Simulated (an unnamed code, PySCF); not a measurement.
System: Na₃, charge 0, multiplicity 2. It need not be the lowest isomer of its formula. SMILES: [Na][Na][Na]
Geometry from a B3LYP-D3(BJ)/def2-TZVP (unnamed code) optimisation:
```
Na
Na 1 3.2177
Na 1 3.2177 2 87.97
```
Charge 0, spin multiplicity 2.

Property: vertical ionisation energy (to the singlet state of charge +1; each state is the SCF solution reached for its spin; the UHF <S^2> is 0.93 for the doublet (pure: 0.75); for the singlet the Hartree-Fock reference is unstable and T1 is 0.022; for the doublet T1 is 0.078), in eV. Correlated levels leave the core frozen unless marked. UHF or UKS for open shells. No spin-orbit coupling. No relativistic terms. 

| level | program | vertical ionisation energy (eV) |
|---|---|---|
| HF/def2-SVPD | unnamed code | 3.78 |
| SVWN5/def2-TZVPD | unnamed code | 4.35 |
| r2SCAN/def2-TZVPD | unnamed code | 4.21 |
| PBE0/def2-TZVPD | unnamed code | 4.23 |
| wB97M-V/def2-TZVPD | unnamed code | 4.04 |
| B2PLYP/def2-TZVPD | unnamed code | 4.07 |
| RI-MP2/def2-TZVPPD | unnamed code | 3.82 |
| CCSD/def2-SVPD | unnamed code | 3.87 |
| CCSD(T)/def2-TZVPPD | unnamed code | 3.93 |

For comparison, minus the highest occupied orbital energy (PySCF): 2.69 eV at BP86/def2-TZVPD, 3.72 eV at CAM-B3LYP/def2-TZVPD, 2.49 eV at M06-L/def2-TZVPD.
